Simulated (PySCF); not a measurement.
Gas-phase reaction: 2 HF = F2 + H2

Energies from PySCF, thermal terms from the rigid-rotor harmonic-oscillator model, ideal gas at 1 bar. 'Table' is the NASA 1993 thermochemical table (part measured, part estimated). † marks an energy on the PBE0/def2-TZVP geometry and frequencies; other levels use their own. MP2 and CCSD(T) freeze the core. 6-31G* has spherical d functions here. All species are closed-shell singlets. MP2 isn't extrapolated to the basis-set limit; its ΔH°(298 K) is 539.5 kJ in def2-SVP and 572.8 kJ in def2-TZVPP. CCSD(T) isn't extrapolated to the basis-set limit; its ΔH°(298 K) is 510.2 kJ in def2-SVP and 540.8 kJ in def2-TZVPP. The harmonic model lacks anharmonicity and excited electronic states, which grow with temperature; levels with a mode under 35 cm⁻¹ are left out.

| level | ΔH°(298 K), kJ | minus table | ΔG°(1200 K), kJ |
|---|---|---|---|
| table | 545.1 | - | 558.3 |
| BLYP/def2-TZVP† | 483.3 | -61.8 | 498.5 |
| CCSD(T)/def2-TZVPP† | 540.8 | -4.3 | 556.0 |
| HF/6-31G* | 512.3 | -32.8 | 528.5 |
| MP2/def2-SVP† | 539.5 | -5.6 | 554.7 |
| ωB97X-V/def2-TZVP† | 515.6 | -29.5 | 530.8 |
